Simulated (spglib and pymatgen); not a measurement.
Space group P6₃/m (No. 176); a = 10.0432 Å, b = 10.0432 Å, c = 4.6071 Å, α = 90.00°, β = 90.00°, γ = 120.00°

```csv
atom,site,symmetry,x,y,z
Rb,2c,-6..,0.3333,0.6667,0.2500
Te,6h,m..,0.3478,0.0513,0.2500
Mo,6h,m..,0.1385,0.1626,0.2500
```

### Question
Which lines does a powder of this crystal give with Ag Kα radiation (λ = 0.560885 Å)?

### Answer
Simulated powder pattern, Ag Kα, λ = 0.560885 Å (kinematic, ideal powder, no thermal factors, no anomalous dispersion; the 30 strongest lines at most, above 1 %, up to 2θ = 30°):

| 2θ (°) | I/Imax (%) | hkl |
|---|---|---|
| 3.70 | 100 | (1 0 -1 0) |
| 9.48 | 39 | (1 1 -2 1) |
| 9.79 | 19 | (1 2 -3 0)+(2 1 -3 0) |
| 10.18 | 15 | (2 0 -2 1) |
| 11.10 | 19 | (3 0 -3 0) |
| 12.03 | 22 | (1 2 -3 1)+(2 1 -3 1) |
| 12.83 | 4.5 | (2 2 -4 0) |
| 13.35 | 15 | (1 3 -4 0)+(3 1 -4 0) |
| 13.99 | 25 | (0002) |
| 14.47 | 7.8 | (1 0 -1 2) |
| 14.62 | 50 | (2 2 -4 1) |
| 15.08 | 32 | (1 3 -4 1)+(3 1 -4 1) |
| 16.16 | 8.6 | (3 2 -5 0)+(2 3 -5 0) |
| 17.10 | 8.6 | (1 2 -3 2)+(2 1 -3 2) |
| 17.62 | 28 | (2 3 -5 1)+(3 2 -5 1) |
| 17.89 | 10 | (3 0 -3 2) |
| 19.38 | 10 | (1 3 -4 2)+(3 1 -4 2) |
| 19.85 | 7.4 | (5 0 -5 1) |
| 20.68 | 6.8 | (5 1 -6 0)+(1 5 -6 0) |
| 21.43 | 7.6 | (3 2 -5 2)+(2 3 -5 2) |
| 22.31 | 5.0 | (6 0 -6 0) |
| 24.41 | 8.5 | (6 1 -7 0)+(1 6 -7 0) |
| 24.72 | 11 | (2 2 -4 3) |
| 25.00 | 7.3 | (1 3 -4 3)+(3 1 -4 3) |
| 25.06 | 7.6 | (5 1 -6 2)+(1 5 -6 2) |
| 26.43 | 5.9 | (6 0 -6 2) |
| 26.65 | 8.1 | (2 3 -5 3)+(3 2 -5 3) |
| 27.04 | 16 | (3 5 -8 1)+(5 3 -8 1) |
| 27.22 | 4.9 | (5 2 -7 2)+(2 5 -7 2) |
| 28.24 | 11 | (6 1 -7 2)+(1 6 -7 2) |

Coordinates from mp-975237 of the Materials Project (computed, not measured). Analysis: spglib and pymatgen, 0.01 Å.
